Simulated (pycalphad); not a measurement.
Phase fractions of Al-12.3Sn-5.824Zn (wt.%)

All values are pycalphad results on the COST 507 light-alloy database (1999) (1 atm), not direct measurements. These are 1990s assessments: newer ones move some temperatures and phases. Amounts are mole fractions of atoms.

```tsv
T (K)	liquid	fcc	bct (Sn)	hcp (Zn)
940	1.000	-	-	-
900	0.795	0.205	-	-
860	0.212	0.788	-	-
820	0.074	0.926	-	-
780	0.053	0.947	-	-
740	0.045	0.955	-	-
700	0.041	0.959	-	-
660	0.039	0.961	-	-
620	0.038	0.962	-	-
580	0.036	0.964	-	-
540	0.036	0.964	-	-
500	0.035	0.965	-	-
460	-	0.968	0.032	-
420	-	0.968	0.032	-
380	-	0.959	0.032	0.008
```
